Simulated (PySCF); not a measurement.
Gas-phase reaction: SiH4 + 2 C3H8 ⇌ H3SiCCH + 4 CH4

Method: PySCF energies (xtb for GFN2) plus ideal-gas RRHO corrections (1 bar). † marks an energy on the PBE0/def2-TZVP geometry and frequencies; other levels use their own. MP2 and CCSD(T) freeze the core. All species are closed-shell singlets. MP2 isn't extrapolated to the basis-set limit. CCSD(T) isn't extrapolated to the basis-set limit.

```
level                ΔH°(298 K), kJ
-------------------  --------------
CCSD(T)/def2-SVP†               150
CCSD(T)/def2-TZVPP†               ?
GFN2-xTB                        235
HF/def2-TZVP†                     ?
MP2/def2-SVP†                   148
PBE/def2-TZVP†                    ?
PBE0/def2-SVP†                  192
r2SCAN/def2-TZVP†               131
LDA/def2-TZVP†                  217
ωB97X-V/def2-TZVP†                ?
```

### Question
What belongs in the gaps?

### Answer

- CCSD(T)/def2-TZVPP†, ΔH°(298 K), kJ: 120
- HF/def2-TZVP†, ΔH°(298 K), kJ: 94
- PBE/def2-TZVP†, ΔH°(298 K), kJ: 130
- ωB97X-V/def2-TZVP†, ΔH°(298 K), kJ: 152
